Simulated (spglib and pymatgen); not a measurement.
## Tl3BiI6: a form to analyse

Space group P2₁/c (No. 14); a = 14.0165 Å, b = 9.2790 Å, c = 13.9621 Å, α = γ = 90.00°, β = 104.34°

```
atom  site  symmetry       x       y       z
----  ----  --------  ------  ------  ------
Tl      4e         1  0.0467  0.1593  0.3083
Tl      4e         1  0.3502  0.1231  0.1309
Tl      4e         1  0.7941  0.3586  0.0149
Bi      4e         1  0.7333  0.0036  0.2015
I       4e         1  0.1080  0.3577  0.1196
I       4e         1  0.5972  0.1640  0.0313
I       4e         1  0.4251  0.4859  0.1817
I       4e         1  0.1879  0.8073  0.2073
I       4e         1  0.8976  0.0116  0.0856
I       4e         1  0.3162  0.1985  0.3838
```

Problem. Which reflections appear in the electron diffraction pattern down [1 -1 0]?

Solution. one of each Friedel pair, out to 0.37 1/Å (kinematic intensities, thin crystal, no double diffraction; above 0.5 % of the strongest):

| hkl | g (1/Å) | d (Å) | I (%) |
|---|---|---|---|
| 1 1 -1 | 0.141 | 7.106 | 14 |
| 002 | 0.148 | 6.764 | 4.2 |
| 111 | 0.159 | 6.300 | 3.2 |
| 112 | 0.210 | 4.752 | 8.4 |
| 220 | 0.261 | 3.831 | 0.8 |
| 2 2 -1 | 0.261 | 3.829 | 2.5 |
| 113 | 0.273 | 3.668 | 2.0 |
| 221 | 0.281 | 3.558 | 1.4 |
| 2 2 -2 | 0.281 | 3.553 | 16 |
| 004 | 0.296 | 3.382 | 5.1 |
| 1 1 -4 | 0.306 | 3.267 | 100 |
| 222 | 0.317 | 3.150 | 41 |
| 2 2 -3 | 0.318 | 3.144 | 72 |
| 114 | 0.339 | 2.946 | 22 |
| 223 | 0.365 | 2.737 | 19 |
| 2 2 -4 | 0.366 | 2.732 | 6.2 |

Structure: Materials Project mp-571219, relaxed with DFT. Worked out with spglib and pymatgen to 0.01 Å.
